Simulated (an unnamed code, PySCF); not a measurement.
Process, species as SMILES: c1ccncc1 [pyridine] + 9 [H][H] (H2) -> 5 C (CH4) + N (NH3)
Structures are relaxed separately at B3LYP-D3(BJ)/def2-TZVP in the unnamed code. Frequencies are from the unnamed code or PySCF. Unstable Hartree-Fock reference: c1ccncc1.

Wanted: energy of full hydrogenation (enthalpy at 298 K, with B3LYP-D3(BJ) rigid-rotor harmonic-oscillator terms), in kcal/mol. Correlated levels leave the core frozen unless marked. No spin-orbit coupling. Non-relativistic. Basis-set limits of correlation are two-point, X^-3; Hartree-Fock from the larger set. [CCSD(T)-MP2]/basis is that difference in the basis named.

From measured enthalpies of formation at 298 K: -133.6 kcal/mol (c1ccncc1 33.6, G2/97 table; [H][H] (H2) 0.0, ATcT 1.112; C (CH4) -17.8, ATcT 1.112; N (NH3) -10.9, ATcT 1.112). It holds spin-orbit effects, which the calculations lack, and core correlation, which the frozen-core levels lack. This is an older compilation, not checked against later work.

| level | program | energy of full hydrogenation (kcal/mol) | error against measurement |
|---|---|---|---|
| HF/cc-pVTZ | unnamed code | -153.8 | -20.2 |
| BLYP/def2-TZVPD | unnamed code | -120.7 | 12.9 |
| revPBE/def2-TZVPD | unnamed code | -123.3 | 10.3 |
| HSE06/def2-TZVPD | unnamed code | -143.7 | -10.1 |
| MP2/cc-pVDZ | unnamed code | -123.4 | 10.2 |
| CCSD/cc-pVDZ | unnamed code | -139.3 | -5.7 |
| RI-MP2/CBS(cc-pVTZ,cc-pVQZ)+[CCSD(T)-MP2]/cc-pVTZ | unnamed code | -134.4 | -0.8 |
